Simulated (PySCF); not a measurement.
Gas-phase reaction: BF3.H2O + B2O2 + 4 H = 3 BF + 3 H2O

Method: PySCF energies plus ideal-gas RRHO corrections (1 bar). † marks an energy on the PBE0/def2-TZVP geometry and frequencies; other levels use their own. Open shells (unrestricted): H (multiplicity 2); the rest are closed-shell singlets. Adducts (BF3.H2O) have no counterpoise correction, and HF, PBE, BLYP, B3LYP and PBE0 lack dispersion. BF3.H2O: computed as isolated molecules; such fragments, hydroxides, amides, oligomers or adducts are transient or little studied in the gas.

PBE/def2-TZVP† gives ΔH°(298 K) = 58 kJ.

Q: What do PBE0/def2-TZVP, HF/def2-TZVP†, M06-2X/def2-TZVP† give?

A: PBE0/def2-TZVP: 44 kJ; HF/def2-TZVP†: 84 kJ; M06-2X/def2-TZVP†: 8 kJ. For scale, ΔH°(298 K) is 58 kJ at this level, -26 kJ at ωB97M-V/def2-TZVP†, and runs from -59 to 221 kJ over the 19 levels computed.
